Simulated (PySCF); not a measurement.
Gas-phase reaction: 4 HCHO (formaldehyde) + 4 H ⇌ 2 C2H5OH + O2

Method: PySCF energies plus ideal-gas RRHO corrections (1 bar). 'Table' is the NASA 1993 thermochemical table (part measured, part estimated). S°(298 K) at PBE0/def2-TZVP differs from the NASA 1993 table for C2H5OH (-11 J/mol/K); whether the harmonic model or the table's entry is off was not settled. † marks an energy on the PBE0/def2-TZVP geometry and frequencies; other levels use their own. MP2 freezes the core. Open shells (unrestricted): H (multiplicity 2), O2 (multiplicity 3); the rest are closed-shell singlets. No R ln 2 is added for the mirror-image form of C2H5OH. MP2 isn't extrapolated to the basis-set limit; its ΔH°(298 K) is -799.9 kJ in def2-SVP and -849.9 kJ in def2-TZVPP. The harmonic model lacks anharmonicity and excited electronic states, which grow with temperature; levels with a mode under 35 cm⁻¹ are left out. Internal rotation in C2H5OH is treated as a harmonic vibration of one conformer, which makes the entropy rough.

log10 K (1 bar standard state):

| T (K) | table | MP2/def2-SVP† | PBE/def2-SVP | PBE/def2-TZVP† |
|---|---|---|---|---|
| 500 | 64.8 | 52.5 | 61.6 | 61.3 |
| 1200 | 8.6 | 2.8 | 6.7 | 6.5 |
| 1800 | -4.9 | -9.0 | -6.4 | -6.5 |
| 2000 | -7.6 | -11.3 | -9.0 | -9.1 |
| 2500 | -12.4 | -15.5 | -13.6 | -13.7 |
Ten kJ in ΔG° is worth 1.04 decades in K at 500 K and 0.21 at 2500 K.
